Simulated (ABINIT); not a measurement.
Input and output of a self-consistent single point for MgS (Fm-3m, 2 atoms in the cell) (ABINIT).

Method: PBE, norm-conserving pseudopotentials (PseudoDojo nc-sr-05 PBE standard) (plane waves; ABINIT).

The change in words: lattice scaled by 0.98. Reference geometry:
```
MgS
1.0
    0.00000     2.58050     2.58050
    2.58050     0.00000     2.58050
    2.58050     2.58050     0.00000
Mg S
1 1
Cartesian
  0.00000   0.00000   0.00000
  2.58050   2.58050   2.58050
```

Reference input (self-consistent single point, DFT, PBE, plane waves, norm-conserving pseudopotentials (PseudoDojo nc-sr-05 PBE standard)): pseudos = [Mg.upf, S.upf]; ecut = 42 Ha; occopt = 3; tsmear = 0.00036749 Ha; ngkpt = 9 9 9; nshiftk = 1; shiftk = 0 0 0; potentials = PseudoDojo nc-sr-05 PBE standard; nband = 13; kptopt = 1; nstep = 80; tolvrs = 1e-10. This run's input differs from it in these lines:

```diff
@@ -3,7 +3,7 @@
 pseudos "Mg.upf, S.upf"
-acell 6.8963251299 6.8963251299 6.8963251299
+acell 6.7583986273 6.7583986273 6.7583986273
 rprim
         -0.0000000000    0.7071067812    0.7071067812
-         0.7071067812    0.0000000000    0.7071067812
-         0.7071067812    0.7071067812    0.0000000000
+         0.7071067812   -0.0000000000    0.7071067812
+         0.7071067812    0.7071067812   -0.0000000000
 natom 2
```

Output (repeated stretches shortened):

```
--- !BeginCycle
solver: {iscf: 7, nstep: 80, nline: 4, wfoptalg: 0, }
tolerances: {tolvrs: 1.00E-10, }
...

     iter   Etot(hartree)      deltaE(h)  residm     vres2
 ETOT  1  -70.466426587111    -7.047E+01 6.418E-02 1.292E+02
 ETOT  2  -70.501318635755    -3.489E-02 7.217E-03 7.184E+00
 ETOT  3  -70.502125325335    -8.067E-04 1.897E-03 1.261E-01
 ETOT  4  -70.502130770511    -5.445E-06 1.318E-03 2.911E-03
 ETOT  5  -70.502130891445    -1.209E-07 6.874E-04 3.042E-05
 ETOT  6  -70.502130895692    -4.248E-09 3.874E-04 1.669E-06
 ETOT  7  -70.502130895971    -2.785E-10 2.947E-04 3.969E-08
 ETOT  8  -70.502130895968     2.899E-12 1.129E-04 6.769E-10
 ETOT  9  -70.502130895974    -5.684E-12 9.999E-05 1.365E-12
 At SCF step    9       vres2   =  1.36E-12 < tolvrs=  1.00E-10 =>converged.

 Cartesian components of stress tensor (hartree/bohr^3)
  sigma(1 1)= -3.11394044E-04  sigma(3 2)=  0.00000000E+00
  sigma(2 2)= -3.11394044E-04  sigma(3 1)=  0.00000000E+00
  sigma(3 3)= -3.11394044E-04  sigma(2 1)=  0.00000000E+00

 ----iterations are completed or convergence reached----

 reduced coordinates (array xred) for    2 atoms
       0.000000000000      0.000000000000      0.000000000000
       0.500000000000      0.500000000000      0.500000000000
 cartesian forces (eV/Angstrom) at end:
    1     -0.00000000000000    -0.00000000000000    -0.00000000000000
    2     -0.00000000000000    -0.00000000000000    -0.00000000000000
 frms,max,avg= 0.0000000E+00 0.0000000E+00   0.000E+00  0.000E+00  0.000E+00 e/A
   [... lines left out ...]
 Fermi (or HOMO) energy (hartree) =   0.20896   Average Vxc (hartree)=  -0.37798
   [... lines left out ...]
total_energy        : -7.05021308959738E+01
total_energy_eV     : -1.91846054675831E+03
band_energy         : -1.29882260165585E+01
...

-Cartesian components of stress tensor (GPa)         [Pressure=  9.1615E+00 GPa]
- sigma(1 1)= -9.16152753E+00  sigma(3 2)=  0.00000000E+00
- sigma(2 2)= -9.16152753E+00  sigma(3 1)=  0.00000000E+00
- sigma(3 3)= -9.16152753E+00  sigma(2 1)=  0.00000000E+00

 Calculation completed.
```

The run converged in 9 iterations. Against the reference run the free energy goes up by 38.3 meV/atom, the pressure goes from 3.23 to 9.16 GPa and the gap on the mesh goes from 2.969 to 3.097 eV.

The starting cell has typed, rounded lattice constants, without a prior relaxation at this level. Its lattice was rescaled by a random factor within 2.5 % of one. For this run, on top of that: lattice scaled by 0.98. With a pressure of about 9 GPa the cell is away from its equilibrium volume at this level.
